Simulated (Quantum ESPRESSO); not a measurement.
Field gradients of K2LiAsF6 from PBE PAW (JTH datasets; density from pw.x of a modified build of Quantum ESPRESSO, gradients reconstructed from it by a script), 22.5 Ha, k-mesh 5×5×5 through Γ:

```
K2LiAsF6
1.0
    0.00000     4.17240     4.17240
    4.17240     0.00000     4.17240
    4.17240     4.17240     0.00000
K Li As F
2 1 1 6
Direct
  0.75000   0.75000   0.75000
  0.25000   0.25000   0.25000
  0.50000   0.50000   0.50000
  0.00000   0.00000   0.00000
  0.75166   0.24834   0.24834
  0.24834   0.75166   0.75166
  0.24834   0.75166   0.24834
  0.75166   0.24834   0.75166
  0.24834   0.24834   0.75166
  0.75166   0.75166   0.24834
```
The geometry is a computed Materials Project entry, not a measured one. It is K2LiAsF6 in Fm-3m; whether this form has been observed was not checked. Stability against distortions was not tested.

Vzz is the sum of three terms, each taken along its main axis: the smooth valence density, the ions (nucleus and frozen core) with the augmentation charges of all other spheres, and the all-electron minus smooth density in the atom's own sphere. The split hangs on the datasets.  Cores are frozen. Against all-electron runs on small test molecules, this scheme's |Vzz| missed by −6 to +4 % (−29 % in KF) on F.

```csv
site,smooth valence density,ions and other spheres,own sphere,Vzz (a.u.)
"F (atoms 5, 6, 7, 8, 9, 10)",-0.050,0.202,___,___
```

Task: Some entries are withheld; supply them.

Result: 
- F (atoms 5, 6, 7, 8, 9, 10), own sphere: 0.680
- F (atoms 5, 6, 7, 8, 9, 10), Vzz (a.u.): 0.831
